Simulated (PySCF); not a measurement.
B(H)(NCO)(OH) (CH2BNO2), SMILES C(=O)=NBO.

Coordinates come from a B3LYP-D3(BJ)/def2-SVP optimisation. Other conformers were not sampled.

Computed with B3LYP/def2-TZVP (PySCF).

The molecule is in vacuum.

### Question
Estimate the frontier levels, gap, dipole moment and polarisability. (The exact figures need the calculation; the answer reports its results.)

### Answer

The highest occupied level comes out as -8.64 eV and the lowest empty level is -1.02 eV. The orbital gap is 7.61 eV and the dipole moment is 1.26 D. The quadrupole, principal values (traceless, Buckingham form, about the centre of nuclear charge) is -11.35, 3.81, 7.54 D·Å and the mean static polarisability comes out as 39.0 bohr³ (5.78 Å³). The polarisability, principal values comes out as 23.6, 30.9, 62.4 bohr³.
